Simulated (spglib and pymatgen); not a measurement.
```cif
data_Mg4Rh2
_chemical_formula_sum 'Mg4 Rh2'
_space_group_name_H-M_alt 'I4/mmm'
_space_group_IT_number 139
_space_group_name_Hall '-I 4 2'
_cell_length_a 3.17190
_cell_length_b 3.17190
_cell_length_c 10.10859
_cell_angle_alpha 90.000
_cell_angle_beta 90.000
_cell_angle_gamma 90.000
loop_
_atom_site_label
_atom_site_type_symbol
_atom_site_symmetry_multiplicity
_atom_site_Wyckoff_symbol
_atom_site_fract_x
_atom_site_fract_y
_atom_site_fract_z
_atom_site_occupancy
Mg1 Mg 4 e 0.00000 0.00000 0.35718 1
Rh1 Rh 2 a 0.00000 0.00000 0.00000 1
```

Question: Which lines does a powder of this crystal give with Ag Kα radiation (λ = 0.560885 Å)?

Answer: Simulated powder pattern, Ag Kα, λ = 0.560885 Å (kinematic, ideal powder, no thermal factors, no anomalous dispersion; the 30 strongest lines at most, above 1 %, up to 2θ = 30°):

| 2θ (°) | I/Imax (%) | hkl |
|---|---|---|
| 6.36 | 66 | (002) |
| 10.63 | 48 | (101) |
| 12.74 | 4.9 | (004) |
| 13.95 | 100 | (103) |
| 14.37 | 49 | (110) |
| 15.72 | 28 | (112) |
| 18.94 | 25 | (105) |
| 19.16 | 8.3 | (006) |
| 19.25 | 6.1 | (114) |
| 20.37 | 18 | (200) |
| 21.36 | 11 | (202) |
| 23.03 | 11 | (211) |
| 24.03 | 16 | (116) |
| 24.10 | 3.1 | (204) |
| 24.64 | 2.5 | (107) |
| 24.77 | 36 | (213) |
| 25.65 | 3.3 | (008) |
| 27.95 | 14 | (215) |
| 28.11 | 9.7 | (206) |
| 28.96 | 5.6 | (220) |
| 29.52 | 8.2 | (118) |
| 29.68 | 4.0 | (222) |

The structure is the DFT-relaxed one (GGA, GGA+U or r2SCAN) of Materials Project entry mp-12693. Analysis: spglib and pymatgen, 0.01 Å.
